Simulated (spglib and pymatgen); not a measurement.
## PmAs3 in Pm-3m

Space group Pm-3m (No. 221); a = 4.406 Å, b = 4.406 Å, c = 4.406 Å, α = 90.00°, β = 90.00°, γ = 90.00°

```tsv
atom	site	symmetry	x	y	z
Pm	1a	m-3m	0.0000	0.0000	0.0000
As	3c	4/mm.m	0.0000	0.5000	0.5000
```

In a 2×2×2 supercell of the conventional cell, repeated periodically, the Pm atom at (0.0000, 0.0000, 0.0000) of the first cell is replaced by Sc; no atom relaxes.

Question: Give the symmetry of the changed crystal and its independent sites.

Answer: Cubic, point group m-3m (order 48, from 48), Pearson symbol cP32. Geometry alone; nothing is said of energy. Sites in one of the equivalent settings:

Space group Pm-3m (No. 221); a = 8.8116 Å, b = 8.8116 Å, c = 8.8116 Å, α = 90.00°, β = 90.00°, γ = 90.00°

```
atom  site  symmetry       x       y       z
----  ----  --------  ------  ------  ------
Sc      1a      m-3m  0.0000  0.0000  0.0000
Pm      3d    4/mm.m  0.0000  0.0000  0.5000
Pm      3c    4/mm.m  0.0000  0.5000  0.5000
Pm      1b      m-3m  0.5000  0.5000  0.5000
As     12i      m.m2  0.0000  0.2500  0.2500
As     12j      m.m2  0.2500  0.2500  0.5000
```

Coordinates from mp-1186534 of the Materials Project (computed, not measured). (spglib and pymatgen; tolerance 0.01 Å.)
